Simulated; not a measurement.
Si (diamond structure), cell Si64, started from the crystal [in the run: it stayed crystalline; mean temperature 1355 K (target 1270 K); density 2.24 g/cm³, volume +4 % from the start crystal's; mean pressure 0.7 GPa against a target of 0; Γ point only, which a denser mesh shifts by -0.5 GPa in pressure and 0.07 eV/Å in forces]. 

Sketch as numbers the mass-weighted velocity spectrum (vibrational or phonon density of states, unit area over THz) that PBE gives.


```json
[
 {"f (THz)": "0.4", "total": "0.000"},
 {"f (THz)": "1.5", "total": "0.001"},
 {"f (THz)": "2.5", "total": "0.038"},
 {"f (THz)": "3.6", "total": "0.11"},
 {"f (THz)": "4.7", "total": "0.032"},
 {"f (THz)": "5.7", "total": "0.12"},
 {"f (THz)": "6.8", "total": "0.048"},
 {"f (THz)": "7.9", "total": "0.047"},
 {"f (THz)": "9.0", "total": "0.032"},
 {"f (THz)": "10.0", "total": "0.074"},
 {"f (THz)": "11.1", "total": "0.089"},
 {"f (THz)": "12.2", "total": "0.18"},
 {"f (THz)": "13.2", "total": "0.12"},
 {"f (THz)": "14.3", "total": "0.012"},
 {"f (THz)": "15.4", "total": "0.006"},
 {"f (THz)": "16.4", "total": "0.003"},
 {"f (THz)": "17.5", "total": "0.002"},
 {"f (THz)": "18.6", "total": "0.003"},
 {"f (THz)": "19.7", "total": "0.003"},
 {"f (THz)": "20.7", "total": "0.002"},
 {"f (THz)": "21.8", "total": "0.002"},
 {"f (THz)": "22.9", "total": "0.002"},
 {"f (THz)": "23.9", "total": "0.002"},
 {"f (THz)": "25.0", "total": "0.002"},
 {"f (THz)": "26.1", "total": "0.001"}
]
```
Each row is the mean over a bin 1.1 THz wide; the run resolves 0.5 THz. So small a cell holds few wavevectors, so the spectrum is spikier than the bulk's.
